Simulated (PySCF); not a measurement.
Gas-phase reaction: 2 H3SiSiCl3 + Si2H6 → 3 Cl2 + 6 SiH2

Energies from PySCF, thermal terms from the rigid-rotor harmonic-oscillator model, ideal gas at 1 bar. † marks an energy on the PBE0/def2-TZVP geometry and frequencies. MP2 and CCSD(T) freeze the core. All species are closed-shell singlets. B3LYP is the form with VWN-RPA correlation. H3SiSiCl3: computed as isolated molecules; such fragments, hydroxides, amides, oligomers or adducts are transient or little studied in the gas. MP2 isn't extrapolated to the basis-set limit. CCSD(T) isn't extrapolated to the basis-set limit.

| level | ΔH°(298 K), kJ |
|---|---|
| B3LYP/def2-TZVP† | ___ |
| BLYP/def2-TZVP† | 2203 |
| CCSD(T)/def2-SVP† | ___ |
| MP2/def2-TZVPP† | 2565 |
| r2SCAN/def2-TZVP† | 2579 |
| LDA/def2-TZVP† | ___ |
| ωB97M-V/def2-TZVP† | ___ |
| ωB97X-V/def2-TZVP† | 2506 |

### Question
Fill in the missing entries.

### Answer

- B3LYP/def2-TZVP†, ΔH°(298 K), kJ: 2312
- CCSD(T)/def2-SVP†, ΔH°(298 K), kJ: 2351
- LDA/def2-TZVP†, ΔH°(298 K), kJ: 2611
- ωB97M-V/def2-TZVP†, ΔH°(298 K), kJ: 2409
